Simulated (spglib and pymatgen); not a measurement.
Film: CoCuNiS4, Imma (No. 74), a = 6.6899 Å, b = 6.7556 Å, c = 9.4931 Å, α = β = γ = 90.00°.

Substrate: AlN, P6₃mc (No. 186), a = b = 3.1286 Å, c = 5.0170 Å, α = β = 90.00°, γ = 120.00°; face (001).

### Question
How well do low-index faces of CoCuNiS4 match AlN (001)? Give a small common cell within about 3 % in length and 1 % in angle.

### Answer
One answer among several that fit: lattice matching after Zur and McGill, cells up to 250 Å², about 3 % in length and 1 % in angle, strain as put on the film; geometry alone, chemistry at the interface ignored.

```csv
film face,film meshes,substrate meshes,area (Å²),side 1 (Å),side 2 (Å),angle (°),strain 1 (%),strain 2 (%)
(100),none,–,–,–,–,–,–,–
(010),none,–,–,–,–,–,–,–
(001),5,27,228.9,9.39,24.83,79.1,-1.3,+2.6
(110),5,27,228.9,9.39,24.83,79.1,-1.1,+2.5
```

AlN: Coordinates from mp-661 of the Materials Project (computed, not measured).

The structure is the DFT-relaxed one (GGA, GGA+U or r2SCAN) of Materials Project entry mp-1226116. Worked out with spglib and pymatgen to 0.01 Å.
